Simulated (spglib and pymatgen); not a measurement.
```cif
data_Al6Ca2La2O14
_chemical_formula_sum 'Ca2 La2 Al6 O14'
_space_group_name_H-M_alt 'P21'
_space_group_IT_number 4
_space_group_name_Hall 'P 2yb'
_cell_length_a 5.20631
_cell_length_b 7.87545
_cell_length_c 7.87079
_cell_angle_alpha 90.000
_cell_angle_beta 90.756
_cell_angle_gamma 90.000
loop_
_atom_site_label
_atom_site_type_symbol
_atom_site_symmetry_multiplicity
_atom_site_Wyckoff_symbol
_atom_site_fract_x
_atom_site_fract_y
_atom_site_fract_z
_atom_site_occupancy
Ca1 Ca 2 a 0.01300 0.16530 0.92090 1
La1 La 2 a 0.01330 0.83970 0.59530 1
Al1 Al 2 a 0.45820 0.35660 0.10280 1
Al2 Al 2 a 0.53890 0.14380 0.61040 1
Al3 Al 2 a 0.50050 0.50050 0.74940 1
O1 O 2 a 0.31620 0.50450 0.24330 1
O2 O 2 a 0.79460 0.35500 0.11620 1
O3 O 2 a 0.20240 0.13720 0.60190 1
O4 O 2 a 0.30990 0.84080 0.34680 1
O5 O 2 a 0.30310 0.16430 0.16510 1
O6 O 2 a 0.30930 0.40520 0.90610 1
O7 O 2 a 0.69500 0.08700 0.41690 1
```

Question: Decompose the zone-centre vibrations into irreducible representations and say which are IR or Raman active.

Answer: Point group 2, 24 atoms in the primitive cell, 72 modes. Γ = 36A + 36B. Acoustic: A + 2B. IR active: 35A + 34B. Raman active: 35A + 34B. Silent: none. (Labels as in phonopy's character tables, standard setting.)

Coordinates from mp-1227186 of the Materials Project (computed, not measured). By spglib and pymatgen, symprec 0.01 Å.
